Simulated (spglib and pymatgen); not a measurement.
An unreduced description of a crystal follows.

```cif
data_Cl16Li8Zn4
_chemical_formula_sum 'Cl16 Li8 Zn4'
_space_group_name_H-M_alt 'P 1'
_space_group_IT_number 1
_cell_length_a 9.53468
_cell_length_b 12.65210
_cell_length_c 7.35840
_cell_angle_alpha 90.000
_cell_angle_beta 39.489
_cell_angle_gamma 90.000
loop_
_space_group_symop_operation_xyz
  'x, y, z'
loop_
_atom_site_label
_atom_site_type_symbol
_atom_site_fract_x
_atom_site_fract_y
_atom_site_fract_z
_atom_site_occupancy
Cl1 Cl 0.72397 0.12652 0.73172 1
Cl2 Cl 0.75856 0.37101 0.44079 1
Cl3 Cl 0.29501 0.94786 0.66068 1
Cl4 Cl 0.25856 0.20337 0.95347 1
Cl5 Cl 0.79501 0.62652 0.66068 1
Cl6 Cl 0.26042 0.70337 0.95161 1
Cl7 Cl 0.26042 0.70337 0.43893 1
Cl8 Cl 0.22397 0.44786 0.73172 1
Cl9 Cl 0.76042 0.87101 0.95161 1
Cl10 Cl 0.75856 0.37101 0.95347 1
Cl11 Cl 0.26257 0.46293 0.19312 1
Cl12 Cl 0.25856 0.20337 0.44079 1
Cl13 Cl 0.75641 0.61145 0.19928 1
Cl14 Cl 0.25641 0.96293 0.19928 1
Cl15 Cl 0.76042 0.87101 0.43893 1
Cl16 Cl 0.76257 0.11145 0.19312 1
Li1 Li 0.50949 0.03719 0.69620 1
Li2 Li 0.00949 0.53719 0.69620 1
Li3 Li 0.00949 0.53719 0.19620 1
Li4 Li 0.50573 0.76849 0.44996 1
Li5 Li 0.50949 0.03719 0.19620 1
Li6 Li 0.00573 0.80589 0.44996 1
Li7 Li 0.51325 0.30589 0.94244 1
Li8 Li 0.01325 0.26849 0.94244 1
Zn1 Zn 0.59217 0.44810 0.36352 1
Zn2 Zn 0.92681 0.94810 0.02888 1
Zn3 Zn 0.42681 0.62628 0.02888 1
Zn4 Zn 0.09217 0.12628 0.36352 1
```

Question: Determine the space group and list the independent atoms.

Answer: Orthorhombic, point group mmm, Pearson symbol oP28; the primitive cell holds 28 atoms. Sites, in one of the equivalent choices of origin:

Space group Pnma (No. 62); a = 12.6521 Å, b = 7.3584 Å, c = 6.0633 Å, α = β = γ = 90.00°

```json
[
 {"atom": "Li", "site": "4a", "symmetry": "-1", "x": "0.0000", "y": "0.0000", "z": "0.0000"},
 {"atom": "Li", "site": "4c", "symmetry": ".m.", "x": "0.2313", "y": "0.7500", "z": "0.4962"},
 {"atom": "Zn", "site": "4c", "symmetry": ".m.", "x": "0.0891", "y": "0.2500", "z": "0.4173"},
 {"atom": "Cl", "site": "8d", "symmetry": "1", "x": "0.1662", "y": "0.0063", "z": "0.2509"},
 {"atom": "Cl", "site": "4c", "symmetry": ".m.", "x": "0.0893", "y": "0.2500", "z": "0.7855"},
 {"atom": "Cl", "site": "4c", "symmetry": ".m.", "x": "0.4257", "y": "0.2500", "z": "0.2469"}
]
```

Coordinates from mp-23416 of the Materials Project (computed, not measured). (spglib and pymatgen; tolerance 0.01 Å.)
